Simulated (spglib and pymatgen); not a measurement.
Simulated powder pattern, Co Kα, λ = 1.79026 Å (kinematic, ideal powder, no thermal factors, no anomalous dispersion; the 14 strongest lines at most, above 1 %, up to 2θ = 90°):

```tsv
2θ (°)	I/Imax (%)
16.98	79
24.05	27
34.16	35
34.34	43
34.38	89
42.61	34
48.91	57
49.04	100
49.16	86
49.26	48
49.44	54
49.79	58
55.46	41
72.47	40
```

Question: To which candidate does the pattern belong?
A) Tm(AlCu)6, Immm (No. 71), a = 4.9773 Å, b = 8.5064 Å, c = 8.6493 Å, α = β = γ = 90.00°
B) TmCu4Ag, F-43m (No. 216), a = b = c = 7.0277 Å, α = β = γ = 90.00°
C) TmAlCu, P-62m (No. 189), a = b = 6.9026 Å, c = 3.9664 Å, α = β = 90.00°, γ = 120.00°
D) TmCuSi, P6₃/mmc (No. 194), a = b = 4.0852 Å, c = 7.3336 Å, α = β = 90.00°, γ = 120.00°

Answer: A, Tm(AlCu)6, Immm (No. 71), a = 4.9773 Å, b = 8.5064 Å, c = 8.6493 Å, α = β = γ = 90.00°

Other candidates: TmAlCu, DFT-relaxed, Materials Project mp-865402; TmCu4Ag, DFT-relaxed, Materials Project mp-1025116; TmCuSi, DFT-relaxed, Materials Project mp-8123.

The structure is the DFT-relaxed one (GGA, GGA+U or r2SCAN) of Materials Project entry mp-1216745. Worked out with spglib and pymatgen to 0.01 Å.
